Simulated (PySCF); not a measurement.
Gas-phase reaction: GaF3 + 2 Ga(OH)3 ⇌ 3 GaOH + 3 HOF

Energies from PySCF, thermal terms from the rigid-rotor harmonic-oscillator model, ideal gas at 1 bar. † marks an energy on the PBE0/def2-TZVP geometry and frequencies; other levels use their own. CCSD(T) freezes the core. 6-31G* has spherical d functions here. All species are closed-shell singlets. Ga: all electrons, no relativistic terms. Ga(OH)3, GaOH: computed as isolated molecules; such fragments, hydroxides, amides, oligomers or adducts are transient or little studied in the gas. CCSD(T) isn't extrapolated to the basis-set limit.

```csv
level,"ΔH°(298 K), kJ"
CCSD(T)/def2-TZVPP†,[?]
HF/6-31G*,[?]
M06-2X/def2-TZVP†,[?]
PBE0/def2-SVP†,1604
PBE0/def2-TZVP,1604
LDA/def2-TZVP†,1637
```

Some entries are withheld; supply them.


- CCSD(T)/def2-TZVPP†, ΔH°(298 K), kJ: 1694
- HF/6-31G*, ΔH°(298 K), kJ: 1663
- M06-2X/def2-TZVP†, ΔH°(298 K), kJ: 1724
